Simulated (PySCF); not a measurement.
Gas-phase reaction: SnO2 + 4 F = SnF4 + 2 O

Energies from PySCF, thermal terms from the rigid-rotor harmonic-oscillator model, ideal gas at 1 bar. † marks an energy on the PBE0/def2-TZVP geometry and frequencies; other levels use their own. MP2 freezes the core. Open shells (unrestricted): F (multiplicity 2), O (multiplicity 3); the rest are closed-shell singlets. Spin-orbit splitting is ignored; it lowers the true energy and changes the entropy of F, O. B3LYP is the form with VWN-RPA correlation. Sn: scalar-relativistic def2 core potential, no spin-orbit coupling. SnO2: computed as isolated molecules; such fragments, hydroxides, amides, oligomers or adducts are transient or little studied in the gas. MP2 isn't extrapolated to the basis-set limit.

```json
[
 {"level": "B3LYP/def2-TZVP†", "ΔH°(298 K), kJ": "-894"},
 {"level": "BLYP/def2-TZVP†", "ΔH°(298 K), kJ": "-855"},
 {"level": "HF/def2-TZVP†", "ΔH°(298 K), kJ": "-954"},
 {"level": "M06-2X/def2-TZVP†", "ΔH°(298 K), kJ": "-973"},
 {"level": "MP2/def2-TZVPP†", "ΔH°(298 K), kJ": "___"},
 {"level": "PBE/def2-SVP", "ΔH°(298 K), kJ": "-891"},
 {"level": "PBE/def2-TZVP†", "ΔH°(298 K), kJ": "___"},
 {"level": "PBE0/def2-SVP†", "ΔH°(298 K), kJ": "-912"},
 {"level": "LDA/def2-TZVP†", "ΔH°(298 K), kJ": "___"},
 {"level": "ωB97M-V/def2-TZVP†", "ΔH°(298 K), kJ": "-945"},
 {"level": "ωB97X-V/def2-TZVP†", "ΔH°(298 K), kJ": "___"}
]
```

Task: What belongs in the gaps?

Result: 
- MP2/def2-TZVPP†, ΔH°(298 K), kJ: -913
- PBE/def2-TZVP†, ΔH°(298 K), kJ: -877
- LDA/def2-TZVP†, ΔH°(298 K), kJ: -988
- ωB97X-V/def2-TZVP†, ΔH°(298 K), kJ: -951
